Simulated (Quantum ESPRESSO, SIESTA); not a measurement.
A SIESTA input for a self-consistent single point of Li2Cu3Ge (P1, 6 atoms in the cell) (DFT, GGA PBEsol, numerical atomic orbitals DZP, PseudoDojo PBEsol standard norm-conserving potentials (rewritten from UPF to PSML)):

```
# files in the folder: Li.psml Cu.psml Ge.psml (PseudoDojo PBEsol standard)
SystemName  Li2Cu3Ge
SystemLabel siesta

NumberOfAtoms                6
NumberOfSpecies              3
%block ChemicalSpeciesLabel
  1 3 Li
  2 29 Cu
  3 32 Ge
%endblock ChemicalSpeciesLabel
LatticeConstant              1.0 Bohr
%block LatticeVectors
     4.693569468    2.709833248    7.462887514
    -4.693569468    2.709833248    7.462887514
     0.000000000   -5.419666495    7.462887514
%endblock LatticeVectors
AtomicCoordinatesFormat      Bohr
%block AtomicCoordinatesAndAtomicSpecies
     0.062865669   -0.030079149   14.084909103  1
     0.035793161   -0.020312910    8.359441506  1
    -2.388186710    1.309838548    3.777430070  2
    -0.147744180   -2.668253566    3.702778806  2
     2.501545800    1.441287139    3.734137859  2
    -0.064269047   -0.032477351   -0.075718457  3
%endblock AtomicCoordinatesAndAtomicSpecies

XC.functional                GGA
XC.authors                   PBEsol
PAO.BasisSize                DZP
PAO.EnergyShift              0.01 Ry
PAO.Polarization.NonPerturbative true
MeshCutoff                   400 Ry
%block kgrid.MonkhorstPack
    4   0   0  0.0
    0   4   0  0.0
    0   0   4  0.0
%endblock kgrid.MonkhorstPack
OccupationFunction           MP
OccupationMPOrder            0
ElectronicTemperature        100.0 meV

MaxSCFIterations             150
SCF.Mixer.Method             Pulay
SCF.Mixer.Weight             0.2
SCF.Mixer.History            6
SCF.DM.Tolerance             1.0E-05
Diag.ParallelOverK           true
WriteForces                  true
Charge.Mulliken              end
```

Q: Give the Quantum ESPRESSO input for the same structure, mesh, smearing and functional.

A: This is the input that was run; spellings and numerical settings could be chosen otherwise.

```fortran
&CONTROL
   calculation = 'scf'
   prefix = 'scf'
   outdir = './work'
   pseudo_dir = './'
   tprnfor = .true.
   tstress = .true.
/
&SYSTEM
   ibrav = 0
   nat = 6
   ntyp = 3
   ecutwfc = 50
   ecutrho = 400
   occupations = 'smearing'
   smearing = 'gaussian'
   degauss = 0.0073499
   input_dft = 'pbesol'
/
&ELECTRONS
   conv_thr = 1.0d-10
   mixing_beta = 0.5
/
ATOMIC_SPECIES
Li     6.9400  li_pbe_v1.4.uspp.F.UPF
Cu    63.5460  Cu_pbe_v1.2.uspp.F.UPF
Ge    72.6300  ge_pbe_v1.4.uspp.F.UPF
ATOMIC_POSITIONS {crystal}
Li    0.6339560000    0.6205620000    0.6328090000
Li    0.3759420000    0.3683160000    0.3758770000
Cu   -0.0051290000    0.5036920000    0.0075990000
Cu   -0.0144620000    0.0170160000    0.4936050000
Cu    0.5219190000   -0.0110540000   -0.0105040000
Ge   -0.0122260000    0.0014670000    0.0006130000
K_POINTS {automatic}
4 4 4  0 0 0
CELL_PARAMETERS {angstrom}
   2.4837300000     1.4339820000     3.9491900000
  -2.4837300000     1.4339820000     3.9491900000
   0.0000000000    -2.8679640000     3.9491900000
```

Basis, cutoffs, solver keys and any potentials are the target program's own. This input uses DFT, PBEsol, plane waves, SSSP 1.1.2 efficiency (PBE) pseudopotentials.

The starting cell comes from a database of computed structures (which also holds hypothetical and non-ambient phases and stackings), without a prior relaxation at this level. Its atoms were displaced at random from the sites of space group no. 166.
